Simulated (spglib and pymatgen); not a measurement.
# Sr(BiPd)2 in P4/nmm

Space group P4/nmm, origin choice 1 (No. 129); a = 4.8397 Å, b = 4.8397 Å, c = 10.9368 Å, α = 90.00°, β = 90.00°, γ = 90.00°

| atom | site | symmetry | x | y | z |
|---|---|---|---|---|---|
| Sr | 2c | 4mm | 0.0000 | 0.5000 | 0.2345 |
| Bi | 2b | -4m2 | 0.5000 | 0.5000 | 0.5000 |
| Bi | 2c | 4mm | 0.5000 | 0.0000 | 0.1243 |
| Pd | 2a | -4m2 | 0.0000 | 0.0000 | 0.0000 |
| Pd | 2c | 4mm | 0.5000 | 0.0000 | 0.3709 |

Question: How many optical modes are there at Γ, of which symmetry, and which show in IR and Raman spectra?

Answer: Point group 4/mmm, 10 atoms in the primitive cell, 30 modes. Γ = 3A1g + 2B1g + 5Eg + 5A2u + 5Eu. Acoustic: A2u + Eu. IR active: 4A2u + 4Eu. Raman active: 3A1g + 2B1g + 5Eg. Silent: none. (Labels as in phonopy's character tables, standard setting.)

Question: Can this crystal be polar, piezoelectric or chiral, and how many independent tensor components has it?

Answer: 
* **Point group**: 4/mmm
* **Centre of inversion**: yes
* **Chiral (Sohncke) group**: no
* **Spontaneous polarisation**: forbidden
* **Dielectric tensor**: 2 independent; non-zero ε11, ε22, ε33
* **Piezoelectric tensor**: all zero
* **Elastic tensor**: 6 independent; non-zero C11, C12, C13, C22, C23, C33, C44, C55, C66

(Cartesian frame: a along x, b in the xy plane; Voigt indices.)

Coordinates from mp-1078567 of the Materials Project (computed, not measured). Analysis: spglib and pymatgen, 0.01 Å.
